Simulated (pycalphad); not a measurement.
CALPHAD calculation (pycalphad, COST 507 light-alloy database (1999)), 1 atm. These are 1990s assessments: newer ones move some temperatures and phases. Phase fractions are per mole of atoms.

Compare equilibrium and Scheil-Gulliver solidification of Al-91.8Zr (at.%).

Both start at the liquidus, 2023 K. In full equilibrium the last liquid goes at 1875 K (range 148 K), and at 1870 K the alloy holds BCC_A2. With no diffusion in the solid (Scheil-Gulliver, steps of 4 K) the liquid lasts to an invariant point at 1649 K (range 374 K), where the last 0.06 of it freezes; the solid then holds BCC_A2 0.97, AL3ZR5 0.03.

```tsv
last step ahead of the change, T (K)	liquid left there	liquid composition there (at.%)	solids forming below it
2023	1.00	91.8 Zr	BCC_A2
1649	0.06	70.2 Zr	AL3ZR5 + BCC_A2
```
Solids once formed stay as they are in this model, so peritectic reactions do not proceed; the changes are located to one step.

BCC_A2 is bcc.
